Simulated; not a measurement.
A thermal frame of composition LiAlF4, cell Li16Al16F64, brought to this temperature after a much hotter stage, held near 5 GPa [in the run: it was liquid]. All values below come from PBE (plane waves, PAW).

```yaml
plane_wave_cutoff: 420 eV
k-points: Γ only
spin: not polarised; no spin-orbit coupling
```

A check of the k-sampling: on the last frame of the same run a denser mesh moved the PBE forces by 0.001 eV/Å rms, the static pressure by -0.01 GPa and the free energy by 0 meV/atom.

```xyz
96
Lattice="10.3528 0.0000 0.0000 0.0000 10.3528 0.0000 0.0000 0.0000 10.3528" Properties=species:S:1:pos:R:3:forces:R:3 pbc="T T T"
Li    6.9836    6.0089   -2.1539  -0.377  -0.038  -0.967
Li    7.4507    8.7099    7.1935  -0.088  -0.071  -0.221
Li    3.9384   -9.5643    1.9867   0.418   0.370   0.682
Li    7.8008   -1.5012   -9.4197   0.847  -1.124   0.432
Li   10.4767   17.3219    1.5917   0.083  -0.102  -0.480
Li    2.4322    6.5530    8.2575  -0.056   0.333   1.003
Li    4.4756    3.4927    3.5722   0.574   0.194  -1.040
Li    8.5845   14.1748    1.9840  -0.419   0.439  -0.044
Li    9.9652    0.1966    9.5053  -2.462  -1.052   1.196
Li    0.9106    6.7185    6.0284   0.132   0.080  -0.255
Li    5.1859   11.8624    5.3974   1.106  -2.049   0.545
Li    4.6081    8.4737    2.0344  -0.257   0.165  -0.242
Li   11.3224   13.4897    5.1692  -0.260  -0.284  -0.167
Li    1.8353   14.8131    2.8080  -0.644   0.312  -0.083
Li    9.1041    0.7454   -4.7562   0.516  -0.709   0.335
Li    2.0393    8.7856    0.3157  -0.052  -0.125  -0.664
Al    1.5091   11.9585    7.6271   2.187   0.606  -1.651
Al   -0.8590    7.1868    8.6469  -1.406  -1.367   2.574
Al    5.7077    9.9128   -0.3067   0.514  -0.087  -1.554
Al    7.9353    7.9619    3.9003  -0.397   1.389  -0.327
Al    0.1141    3.5952    9.7557   1.058   2.990   1.763
Al    3.3711    4.7636    0.6383  -3.518   0.365  -0.982
Al    3.4751    4.3055    5.8750   1.943   0.796   1.137
Al    4.9396    2.7249   -1.5870  -2.341  -1.460  -1.755
Al    7.7578    2.8580   -2.3074  -2.847  -0.502  -0.231
Al   -1.5321    4.7389    5.0134  -0.913   1.758   0.683
Al    2.1225    8.5587    3.8034  -0.345   1.569  -0.520
Al   -2.9611    1.0087    3.1039  -2.415  -0.708   2.134
Al    3.3729    9.4837    6.9252   1.531   0.352  -1.879
Al    5.9873    6.0227    0.8916   3.962   1.547  -1.703
Al    0.4556    0.8454    2.0430   0.860  -0.709   0.492
Al    5.1361    7.0673    4.9674   2.949   0.542   1.860
F     4.4990    3.8087   -0.2708  -0.205  -0.009  -0.357
F     7.2694    4.3600    4.5687   0.364  -0.299  -0.665
F    -2.0423    6.5004    7.2235   1.648   1.450   1.345
F    -0.3540    4.3000    3.8093  -0.431  -0.460  -1.125
F     2.5022    8.3070    1.9217   0.293   0.533   1.274
F     3.7630    3.3971   12.2210  -1.326   0.531   0.689
F     6.1576    2.1488   -3.0349   0.066   0.198   1.201
F    -1.3452    0.5966    2.7607   1.349   0.679  -1.392
F     7.4440   -0.0271    0.0657  -0.157   0.081  -0.137
F     0.0443    5.1540    8.8506  -0.834   0.379  -0.130
F     5.6253    1.2137    3.2633  -1.203  -0.048   1.107
F     4.3239    8.2726    6.1127  -0.022  -1.084  -0.193
F     0.1052   -0.4963    1.0478  -0.087  -0.178  -1.541
F     2.6034    4.3965    4.3570  -0.849  -0.898  -0.025
F     6.0688    6.0276   -0.7684  -1.414  -1.076  -0.382
F     2.4583    3.0262    6.4330  -2.085  -0.141  -0.689
F     4.9944    1.1379    9.6829   0.380   0.672  -0.790
F     8.5798    6.5853    4.7074   1.120  -2.203   0.327
F     2.2644    0.9191    1.6223  -1.957   0.012  -0.201
F     6.6737   -1.8925    5.1678  -0.472  -0.763   0.692
F     8.6406    1.5887    7.5272   0.636  -1.902  -0.320
F     0.4654   -1.1727    3.3237   2.294   0.279  -0.132
F     3.1392   -0.3187    4.0121  -0.054  -0.566  -0.979
F    -0.1555    1.9662   10.8100   1.024  -0.270   0.926
F     4.6056    2.9832    5.1879  -1.083   1.697  -0.049
F     6.4641   13.5176    9.3861   2.827   0.322  -0.277
F     4.2326    9.0855   10.3007  -0.916  -1.064  -0.435
F     1.9395    4.0499   10.1408   0.001  -0.497   1.007
F     7.2755    2.6265    2.7236   1.724   1.545  -1.773
F    10.1584    4.6785    6.0816   0.165  -0.032   0.451
F    -1.2522    8.9029    8.4613  -0.499   0.373  -0.118
F     2.7920    8.7630    8.2973  -0.340  -0.516   0.545
F     4.0835    7.6361    3.7356  -1.009   1.061  -0.597
F     8.2016    6.8200   -0.4883   1.627   0.543  -1.166
F     0.6937    1.6910    3.5263   0.128   0.824  -0.277
F     4.9481    0.1498    6.9775  -1.454  -1.018  -0.512
F     0.4823    7.3359    7.7303   2.487  -0.215  -3.017
F     0.9537   10.8414   -1.5670   1.976   0.293  -1.131
F     4.3976    3.8364    7.4762   0.539   1.796  -0.315
F     7.2494    5.1287    1.4708   0.204  -0.863   0.517
F     9.0949    8.9620    4.8268  -1.011  -0.002   0.255
F     3.5520    6.1656    9.8911  -1.068  -0.283  -0.694
F    -1.5041    3.1571    9.3245  -0.575   0.274   0.063
F     2.7400   11.0386    6.6108  -1.784   0.876   0.577
F     6.2726    7.7148    0.9636  -0.807   1.007   0.898
F     4.5636    5.6162    1.5155  -0.496   0.398   3.041
F     1.8871    8.9663    5.7527   0.440  -1.104   0.001
F     7.6607    4.0205    6.8699   0.937   1.124   0.029
F     7.1168    9.5767    3.1587   0.398  -1.005  -1.074
F    -0.4532    4.4586    0.8151   0.011  -0.363   1.024
F     6.2792    9.1416   -1.8429  -0.338   0.069   1.382
F     1.9980    5.7886    1.6457   0.774  -1.521  -0.256
F     6.2909    6.8128    3.5442   1.062   0.574  -0.380
F     0.9165    3.0693    8.3379  -0.753  -1.261  -0.992
F     5.4022   -0.0092    1.3487   0.483  -0.455   1.143
F    10.7635    7.3905   -0.3163  -0.248   0.587   0.931
F     8.6025    7.4276    2.1853  -0.021   1.104   1.545
F     2.6429    5.7789    6.6652   0.490  -0.961  -0.811
F     0.2951   11.8357    6.2779   1.258   0.497   0.343
F     3.1543    2.2006   -1.8051  -0.214  -1.153   0.498
F     1.6492    6.9249    4.0566  -0.610  -0.191   0.815
F     7.6417    1.2105    4.8460  -0.218   0.142  -0.126
F     5.9063    6.2152    6.3839  -0.196   1.237   0.344
F     4.6464    5.4557    4.7125  -1.850  -2.177   0.016
```

At which temperature was this frame sampled?
(A) 740 K
(B) 430 K
(C) 250 K
(D) 1250 K

D, 1250 K. The rms force component is 1.09 eV/Å.
